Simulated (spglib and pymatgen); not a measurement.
Space group Pnma (No. 62); a = 5.633 Å, b = 7.670 Å, c = 5.359 Å, α = β = γ = 90.00°

```
atom  site  symmetry       x       y       z
----  ----  --------  ------  ------  ------
Sm      4c       .m.  0.0632  0.2500  0.9853
Mn      4b        -1  0.0000  0.0000  0.5000
O       8d         1  0.1972  0.5477  0.2054
O       4c       .m.  0.4749  0.2500  0.0915
```

Question: Which reflections appear in the electron diffraction pattern down [210]?

Answer: one of each Friedel pair, out to 0.96 1/Å (kinematic intensities, thin crystal, no double diffraction; above 0.5 % of the strongest):

| hkl | g (1/Å) | d (Å) | I (%) |
|---|---|---|---|
| 1 -2 1 | 0.367 | 2.728 | 100 |
| 1 -2 -1 | 0.367 | 2.728 | 100 |
| 002 | 0.373 | 2.679 | 97 |
| 1 -2 2 | 0.489 | 2.046 | 2.0 |
| 1 -2 -2 | 0.489 | 2.046 | 2.0 |
| 2 -4 0 | 0.631 | 1.585 | 42 |
| 1 -2 3 | 0.643 | 1.556 | 56 |
| 1 -2 -3 | 0.643 | 1.556 | 56 |
| 2 -4 2 | 0.733 | 1.364 | 36 |
| 2 -4 -2 | 0.733 | 1.364 | 36 |
| 004 | 0.746 | 1.340 | 39 |
| 2 -4 3 | 0.843 | 1.186 | 1.4 |
| 2 -4 -3 | 0.843 | 1.186 | 1.4 |
| 3 -6 1 | 0.965 | 1.037 | 4.8 |
| 3 -6 -1 | 0.965 | 1.037 | 4.8 |

Structure: Materials Project mp-22203, relaxed with DFT. By spglib and pymatgen, symprec 0.01 Å.
